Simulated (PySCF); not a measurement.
Gas-phase reaction: 2 BCl₃ + 3 F₂ = 2 BF₃ + 3 Cl₂

Energies from PySCF, thermal terms from the rigid-rotor harmonic-oscillator model, ideal gas at 1 bar. Table values come from the NASA 1993 polynomials. † marks an energy on the PBE0/def2-TZVP geometry and frequencies. CCSD(T) freezes the core. All species are closed-shell singlets. CCSD(T) isn't extrapolated to the basis-set limit; its ΔH°(298 K) is -1351.2 kJ in def2-SVP and -1435.5 kJ in def2-TZVPP. The harmonic model lacks anharmonicity and excited electronic states, which grow with temperature; levels with a mode under 35 cm⁻¹ are left out.

| level | ΔH°(298 K), kJ | minus table | ΔG°(2500 K), kJ |
|---|---|---|---|
| table | -1465.4 | - | -1404.8 |
| BLYP/def2-TZVP† | -1404.8 | 60.6 | -1360.1 |
| CCSD(T)/def2-SVP† | -1351.2 | 114.2 | -1306.5 |
| CCSD(T)/def2-TZVPP† | -1435.5 | 29.9 | -1390.8 |
| M06-2X/def2-TZVP† | -1534.5 | -69.1 | -1489.9 |
| PBE/def2-TZVP† | -1361.4 | 104.0 | -1316.7 |
| PBE0/def2-SVP† | -1364.0 | 101.4 | -1319.3 |
| r2SCAN/def2-TZVP† | -1412.2 | 53.2 | -1367.5 |
| ωB97X-V/def2-TZVP† | -1419.5 | 45.9 | -1374.9 |
